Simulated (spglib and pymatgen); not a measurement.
# TaRu3: a form to analyse

```
TaRu3
1.0
    5.56087     0.00000     0.00000
   -2.78044     4.81585     0.00000
    0.00000     0.00000     4.36049
Ta Ru
2 6
Direct
  0.66667   0.33333   0.25000
  0.33333   0.66667   0.75000
  0.33183   0.16592   0.75000
  0.66817   0.83408   0.25000
  0.16592   0.33183   0.25000
  0.83408   0.66817   0.75000
  0.83408   0.16592   0.75000
  0.16592   0.83408   0.25000
```

Problem. Give the reciprocal lattice vectors (with 2π) and the volume of the Brillouin zone.

Solution. rows in 1/Å:
```
1.1299  0.6523  0.0000
0.0000  1.3047  0.0000
0.0000  0.0000  1.4409
```

Zone volume 2.124 Å⁻³.

Problem. Reduce the Γ-centred 12×12×8 Monkhorst–Pack mesh by symmetry and time reversal: how many points are left?

Solution. 95 of 1152.

Problem. Which high-symmetry points and path would a band plot use?

Solution. Several could match; the one computed here: the path of Hinuma et al. (seekpath, lattice type hP2): Γ–M, M–K, K–Γ, Γ–A, A–L, L–H, H–A, L–M, H–K.

```
point      k1      k2      k3
-----  ------  ------  ------
Γ      0.0000  0.0000  0.0000
M      0.5000  0.0000  0.0000
K      0.3333  0.3333  0.0000
A      0.0000  0.0000  0.5000
L      0.5000  0.0000  0.5000
H      0.3333  0.3333  0.5000
```

Structure: Materials Project mp-1187258, relaxed with DFT. By spglib and pymatgen, symprec 0.01 Å.
